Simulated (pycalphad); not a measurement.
All values are pycalphad results on the COST 507 light-alloy database (1999) (1 atm), not direct measurements. The database dates from 1999; later assessments differ in places, in temperatures and in the compounds included. Amounts are mole fractions of atoms.

Task: Give the equilibrium state of Zn-58.3Sn (at.%) at 152 °C.

Result: bct (Sn), fraction 0.586, with 99.55 Sn at.%; hcp (Zn), fraction 0.414, with 0.02 Sn at.%.

Task: Give the equilibrium state of Zn-58.3Sn (at.%) at 252 °C.

Result: 
```
T = 525.00 K, P = 101325 Pa, N = 1 mol of atoms
G = -27421 J/mol, H = 13434 J/mol, S = 77.82 J/(mol K)  (SER reference)
chemical potentials (J/mol): Zn -23685, Sn -30093
phase             fraction      x(Zn)      x(Sn)
LIQUID              0.7668     0.2400     0.7600
HCP_ZN              0.2332     0.9990   0.000951
```

HCP_ZN is hcp (Zn).
